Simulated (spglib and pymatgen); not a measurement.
TiBr$_{3}$ in R-3

```cif
data_Br18Ti6
_chemical_formula_sum 'Ti6 Br18'
_space_group_name_H-M_alt 'R-3 :H'
_space_group_IT_number 148
_space_group_name_Hall '-R 3'
_cell_length_a 6.54763
_cell_length_b 6.54763
_cell_length_c 19.39768
_cell_angle_alpha 90.000
_cell_angle_beta 90.000
_cell_angle_gamma 120.000
loop_
_atom_site_label
_atom_site_type_symbol
_atom_site_symmetry_multiplicity
_atom_site_Wyckoff_symbol
_atom_site_fract_x
_atom_site_fract_y
_atom_site_fract_z
_atom_site_occupancy
Ti1 Ti 6 c 0.00000 0.00000 0.33342 1
Br1 Br 18 f 0.02148 0.33295 0.25679 1
```

Question: Which tensor components does the point group allow?

Answer: Point group: -3
Centre of inversion: yes
Chiral (Sohncke) group: no
Spontaneous polarisation: forbidden
Dielectric tensor: 2 independent; non-zero ε11, ε22, ε33
Piezoelectric tensor: all zero
Elastic tensor: 7 independent; non-zero C11, C12, C13, C14, C15, C22, C23, C24, C25, C33, C44, C46, C55, C56, C66

(Cartesian frame: a along x, b in the xy plane; Voigt indices.)

The structure is the DFT-relaxed one (GGA, GGA+U or r2SCAN) of Materials Project entry mp-571065. Analysis: spglib and pymatgen, 0.01 Å.
